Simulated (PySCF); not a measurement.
Mean harmonic wavenumber (cm⁻¹) of eight silicon and germanium compounds: PBE-D3(BJ) beside B3LYP-D3(BJ), computed with PySCF for isolated molecules in the bases named; differences from unrounded values. The eight are the first of their class met in an unordered collection, after screening for sound electronic states; none was chosen by its value. Each level has its own optimised geometry.

```tsv
molecule	basis	B3LYP-D3(BJ)	PBE-D3(BJ)	difference
C3H6F2Si, SMILES F[C@@H]1C([SiH3])[C@H]1F	def2-SVP	1183	1147	-36
Si(H)(PH2)3 (H₇P₃Si), SMILES P[SiH](P)P	def2-SVP	1013	981	-32
C2H10OSi2, SMILES OCC[SiH2][SiH3]	def2-SVP	1261	1224	-37
C4H13NSi, SMILES CCN[C@H](C)[SiH3]	def2-SVP	1405	1366	-39
C2H3ClO2Si, SMILES Cl[SiH]1OC=CO1	def2-SVP	1101	1066	-35
1,2-dihydrosiline (C₅H₈Si), SMILES C1=CC[SiH2]C=C1	def2-SVP	1345	1307	-38
C₂H₆GeSi, SMILES [GeH2]1[CH]=C[SiH2]1	def2-SVP	1172	1137	-35
Si(OMe)2 (C2H6O2Si), SMILES CO[Si]OC (connectivity only; charge and spin as stated), neutral, multiplicity 1	def2-SVP	1371	1333	-39
```

PBE-D3(BJ) lies below B3LYP-D3(BJ) in 8 and above it in 0 of the eight; the mean signed difference is -36 and the largest -39 cm⁻¹.
